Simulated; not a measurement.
What each level gives and costs: ZrSeO (P1, 12 atoms in the cell)

Cell: a = 5.8874 Å, b = 5.8874 Å, c = 5.8874 Å, α = 90.00°, β = 90.00°, γ = 90.00°.

Program: an electronic-structure code, default PAW files; each row names its functional.

Base settings: basis.ecutwfc = 420 eV; kpoints.mp_grid.grid = 2 2 2; hamiltonian.xc = hse06; hamiltonian.pseudopotentials = {kind: paw}, with the files named one by one; scf.occupations.method = fixed.

Differences are taken from HSE06, a reference of convenience: it is no measurement, and no ranking of the functionals follows. Where a row names another cutoff or potentials, its difference holds that change too.

Core times come from one kind of shared machine and are given to one figure; runs under 30 s give none.

The starting cell comes from a database of computed structures (which also holds hypothetical and non-ambient phases and stackings), without a prior relaxation at this level. Its atoms were displaced at random from the sites of space group no. 198. In the base run, forces exceed 1 eV/Å. The program's pressure includes its estimate of the finite-basis (Pulay) stress.

| level | gap on the mesh less reference (eV) | pressure less reference (GPa) | largest difference in the force on any atom (eV/Å) | core time / reference (rough) |
|---|---|---|---|---|
| PBEsol (hamiltonian.pseudopotentials: {kind: paw}, with the files named one by one → {kind: paw} (the program's default PAW files)) | -0.999 | -1.49 | 0.189 | – |
| PBE0 | 0.718 | 0.02 | 0.019 | 2 |
| HSE06 | 0.000 | 0.00 | 0.000 | 1 |

PBEsol (hamiltonian.pseudopotentials: {kind: paw}, with the files named one by one → {kind: paw} (the program's default PAW files)) ran in under 30 s, against roughly 200 s for HSE06.

Keys are those of the program.
